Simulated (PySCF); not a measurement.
Vertical excitations of a molecule C4H6ClF from PySCF 2.14.0 with TDDFT-B3LYP/def2-SVPD, as energy in eV (oscillator strength): 6.38 (0.000), 6.61 (0.251), 6.99 (0.014), 7.01 (0.002), 7.70 (0.012), 7.84 (0.002), 7.91 (0.009), 7.95 (0.061), 8.04 (0.022), 8.18 (0.037). Lowest triplet (TDA): 4.22 eV. Geometry: ωB97X-D3(BJ)/def2-SVP. The values are those of a single conformer.

Which structure fits?
A) C=C(Cl)[C@H](C)F
B) FC1(Cl)CCC1
C) C=CC[C@H](F)Cl
D) C[C@@H]1[C@H](F)[C@@H]1Cl

A, C=C(Cl)[C@H](C)F
